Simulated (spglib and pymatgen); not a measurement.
## PrZn in Pm-3m

Space group Pm-3m (No. 221); a = b = c = 3.703 Å, α = β = γ = 90.00°

```
atom  site  symmetry       x       y       z
----  ----  --------  ------  ------  ------
Pr      1a      m-3m  0.0000  0.0000  0.0000
Zn      1b      m-3m  0.5000  0.5000  0.5000
```

In a 2×2×2 supercell of the conventional cell, repeated periodically, the Pr atom at (0.0000, 0.0000, 0.0000) of the first cell is replaced by Sc; no atom relaxes.

Q: Give the symmetry of the changed crystal and its independent sites.

A: Cubic, point group m-3m (order 48, from 48), Pearson symbol cP16. Geometry alone; nothing is said of energy. Sites in one of the equivalent settings:

Space group Pm-3m (No. 221); a = b = c = 7.406 Å, α = β = γ = 90.00°

```csv
atom,site,symmetry,x,y,z
Sc,1a,m-3m,0.0000,0.0000,0.0000
Pr,3d,4/mm.m,0.0000,0.0000,0.5000
Pr,3c,4/mm.m,0.0000,0.5000,0.5000
Pr,1b,m-3m,0.5000,0.5000,0.5000
Zn,8g,.3m,0.2500,0.2500,0.2500
```

Coordinates from mp-460 of the Materials Project (computed, not measured). (spglib and pymatgen; tolerance 0.01 Å.)
